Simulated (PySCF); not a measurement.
TaBr2, SMILES [Ta]([Br])[Br] (connectivity only; charge and spin as stated), neutral, multiplicity 4.

Coordinates come from a B3LYP-D3(BJ)/def2-SVP optimisation. The multiplicity is an assumed one; other spin states were not compared. The def2 effective core potentials stand for the cores of Ta; spin–orbit coupling is left out.

All values below come from PBE/def2-TZVPD (PySCF).

Isolated molecule, no solvent.

```yaml
total_energy: -5204.62917 hartree
point_group: D∞h
"α spin, highest occupied and lowest empty level": -4.74 and -3.84 eV
"β spin, highest occupied and lowest empty level": -7.83 and -3.57 eV
dipole_moment: 0.00 D
mean_static_polarisability: 98.1 bohr³ (14.54 Å³)
polarisability_principal_values: 78.3, 78.3, 137.7 bohr³
"⟨S²⟩": 3.770 (pure state 3.75)
```
